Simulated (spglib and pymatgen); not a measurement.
Space group P2₁3 (No. 198); a = b = c = 9.764 Å, α = β = γ = 90.00°

```
atom  site  symmetry       x       y       z
----  ----  --------  ------  ------  ------
K       4a       .3.  0.3169  0.3169  0.3169
K       4a       .3.  0.8131  0.8131  0.8131
K       4a       .3.  0.5791  0.5791  0.5791
As      4a       .3.  0.0227  0.0227  0.0227
Se     12b         1  0.0049  0.7884  0.0989
```

Q: Generate every atomic position in the conventional cell.

A: 28 atoms, in fractional coordinates:

| atom | x | y | z |
|---|---|---|---|
| K | 0.1831 | 0.6831 | 0.8169 |
| K | 0.3169 | 0.3169 | 0.3169 |
| K | 0.6831 | 0.8169 | 0.1831 |
| K | 0.8169 | 0.1831 | 0.6831 |
| K | 0.1869 | 0.3131 | 0.6869 |
| K | 0.3131 | 0.6869 | 0.1869 |
| K | 0.6869 | 0.1869 | 0.3131 |
| K | 0.8131 | 0.8131 | 0.8131 |
| K | 0.0791 | 0.9209 | 0.4209 |
| K | 0.4209 | 0.0791 | 0.9209 |
| K | 0.5791 | 0.5791 | 0.5791 |
| K | 0.9209 | 0.4209 | 0.0791 |
| As | 0.0227 | 0.0227 | 0.0227 |
| As | 0.4773 | 0.9773 | 0.5227 |
| As | 0.5227 | 0.4773 | 0.9773 |
| As | 0.9773 | 0.5227 | 0.4773 |
| Se | 0.0049 | 0.7884 | 0.0989 |
| Se | 0.0989 | 0.0049 | 0.7884 |
| Se | 0.2116 | 0.5989 | 0.4951 |
| Se | 0.2884 | 0.4011 | 0.9951 |
| Se | 0.4011 | 0.9951 | 0.2884 |
| Se | 0.4951 | 0.2116 | 0.5989 |
| Se | 0.5049 | 0.7116 | 0.9011 |
| Se | 0.5989 | 0.4951 | 0.2116 |
| Se | 0.7116 | 0.9011 | 0.5049 |
| Se | 0.7884 | 0.0989 | 0.0049 |
| Se | 0.9011 | 0.5049 | 0.7116 |
| Se | 0.9951 | 0.2884 | 0.4011 |

Coordinates from mp-18594 of the Materials Project (computed, not measured). Worked out with spglib and pymatgen to 0.01 Å.
